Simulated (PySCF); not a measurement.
Gas-phase reaction: NaAlF₄ + 2 Br₂ ⇌ NaBr + AlBr₃ + 2 F₂

Method: PySCF energies plus ideal-gas RRHO corrections (1 bar). Table values come from the NASA 1993 polynomials. After a fit of one offset per element over all species, the range-separated, M06-2X, PBE0/def2-QZVP and CCSD(T)/def2-TZVPP enthalpies, where run, lie to one side of the table for AlBr₃ (-15 kJ/mol): a fault of the table's entry, another state or a shared error of the levels is possible; this was not checked at source. † marks an energy on the PBE0/def2-TZVP geometry and frequencies; other levels use their own. 6-31G* has spherical d functions here. All species are closed-shell singlets. B3LYP is the form with VWN-RPA correlation. Br: all electrons, no relativistic terms. The table's entry may be an old estimate for NaAlF₄, NaBr, AlBr₃ (not checked at source).

PBE0/def2-SVP† gives ΔH°(298 K) = 1141.7 kJ.

Question: What does B3LYP/6-31G* give, and where does the table lie?

Answer: B3LYP/6-31G*: 1166.1 kJ. Table: 1224.8 kJ.
